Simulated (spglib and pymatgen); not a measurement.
Space group Pnma (No. 62); a = 5.906 Å, b = 5.320 Å, c = 6.364 Å, α = β = γ = 90.00°

```csv
atom,site,symmetry,x,y,z
Tb,4c,.m.,0.0092,0.2500,0.6626
B,8d,1,0.3703,0.0846,0.4601
Ru,4c,.m.,0.1820,0.2500,0.1820
```

Generate every atomic position in the conventional cell.

16 atoms, in fractional coordinates:

```tsv
atom	x	y	z
Tb	0.0092	0.2500	0.6626
Tb	0.4908	0.7500	0.1626
Tb	0.5092	0.2500	0.8374
Tb	0.9908	0.7500	0.3374
B	0.1297	0.5846	0.9601
B	0.1297	0.9154	0.9601
B	0.3703	0.0846	0.4601
B	0.3703	0.4154	0.4601
B	0.6297	0.5846	0.5399
B	0.6297	0.9154	0.5399
B	0.8703	0.0846	0.0399
B	0.8703	0.4154	0.0399
Ru	0.1820	0.2500	0.1820
Ru	0.3180	0.7500	0.6820
Ru	0.6820	0.2500	0.3180
Ru	0.8180	0.7500	0.8180
```

Structure: Materials Project mp-1188601, relaxed with DFT. Analysis: spglib and pymatgen, 0.01 Å.
